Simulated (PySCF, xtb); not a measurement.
C₂H₇BeN, SMILES C[N](C)[BeH].

Harmonic wavenumbers (cm⁻¹) from GFN2-xTB in xtb at its own minimum, in rising order: 82, 218, 229, 324, 367, 396, 425, 787, 1058, 1066, 1093, 1141, 1184, 1311, 1418, 1429, 1488, 1495, 1504, 1514, 2105, 2858, 2858, 2888, 2899, 3013, 3015.

### Question
What does B3LYP-D3(BJ)/def2-SVP run with PySCF 2.14.0 give at its own minimum? (An estimate is asked for; the answer gives what the named calculation found.)

### Answer
193, 205, 239, 296, 383, 585, 611, 827, 1076, 1086, 1104, 1167, 1208, 1356, 1434, 1448, 1456, 1462, 1481, 1506, 2201, 2957, 2963, 3005, 3013, 3086, 3086. Paired by order, the mean absolute difference is 57 cm⁻¹ and the zero-point energies are 54.6 and 56.4 kcal/mol.
